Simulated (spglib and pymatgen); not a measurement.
# Nd2Si5Rh3 in Ibam

```cif
data_Nd8Rh12Si20
_chemical_formula_sum 'Nd8 Si20 Rh12'
_space_group_name_H-M_alt 'Ibam'
_space_group_IT_number 72
_space_group_name_Hall '-I 2 2c'
_cell_length_a 9.92920
_cell_length_b 11.75406
_cell_length_c 5.82137
_cell_angle_alpha 90.000
_cell_angle_beta 90.000
_cell_angle_gamma 90.000
loop_
_atom_site_label
_atom_site_type_symbol
_atom_site_symmetry_multiplicity
_atom_site_Wyckoff_symbol
_atom_site_fract_x
_atom_site_fract_y
_atom_site_fract_z
_atom_site_occupancy
Nd1 Nd 8 j 0.23246 0.13089 0.00000 1
Si1 Si 8 g 0.00000 0.27636 0.25000 1
Si2 Si 8 j 0.15348 0.39342 0.00000 1
Si3 Si 4 a 0.00000 0.00000 0.25000 1
Rh1 Rh 8 j 0.10874 0.13896 0.50000 1
Rh2 Rh 4 b 0.00000 0.50000 0.25000 1
```

Question: Decompose the zone-centre vibrations into irreducible representations and say which are IR or Raman active.

Answer: Point group mmm, 20 atoms in the primitive cell, 60 modes. Γ = 7Ag + 10B1g + 6B2g + 7B3g + 4Au + 7B1u + 9B2u + 10B3u. Acoustic: B1u + B2u + B3u. IR active: 6B1u + 8B2u + 9B3u. Raman active: 7Ag + 10B1g + 6B2g + 7B3g. Silent: 4Au. (Labels as in phonopy's character tables, standard setting.)

Structure: Materials Project mp-1209907, relaxed with DFT. (spglib and pymatgen; tolerance 0.01 Å.)
